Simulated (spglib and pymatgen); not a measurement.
Space group Pnma (No. 62); a = 12.633 Å, b = 4.140 Å, c = 14.956 Å, α = β = γ = 90.00°

```json
[
 {"atom": "Sr", "site": "4c", "symmetry": ".m.", "x": "0.2603", "y": "0.2500", "z": "0.1653"},
 {"atom": "Y", "site": "4c", "symmetry": ".m.", "x": "0.4392", "y": "0.2500", "z": "0.3887"},
 {"atom": "Y", "site": "4c", "symmetry": ".m.", "x": "0.0848", "y": "0.7500", "z": "0.4022"},
 {"atom": "Se", "site": "4c", "symmetry": ".m.", "x": "0.2035", "y": "0.2500", "z": "0.8281"},
 {"atom": "Se", "site": "4c", "symmetry": ".m.", "x": "0.1283", "y": "0.2500", "z": "0.5312"},
 {"atom": "Se", "site": "4c", "symmetry": ".m.", "x": "0.0299", "y": "0.2500", "z": "0.2842"},
 {"atom": "Se", "site": "4c", "symmetry": ".m.", "x": "0.0915", "y": "0.7500", "z": "0.0766"}
]
```

Problem. Treat the ions as point charges Sr +2, Y +3, Se -2: what are the Madelung potentials and the lattice sum per formula unit?

Solution. Ewald energy -157.15 eV per Sr(YSe2)2 (-15162 kJ/mol). Potentials: Sr (4c) -16.68 V, Y (4c at 0.439, 0.250, 0.389) -24.03 V, Y (4c at 0.085, 0.750, 0.402) -24.06 V, Se (4c at 0.203, 0.250, 0.828) 17.13 V, Se (4c at 0.128, 0.250, 0.531) 17.44 V, Se (4c at 0.030, 0.250, 0.284) 16.70 V, Se (4c at 0.092, 0.750, 0.077) 17.06 V (zero of potential: the cell average). This is the point-charge term alone, without repulsion, polarisation or covalency.

Coordinates from mp-1193100 of the Materials Project (computed, not measured). (spglib and pymatgen; tolerance 0.01 Å.)
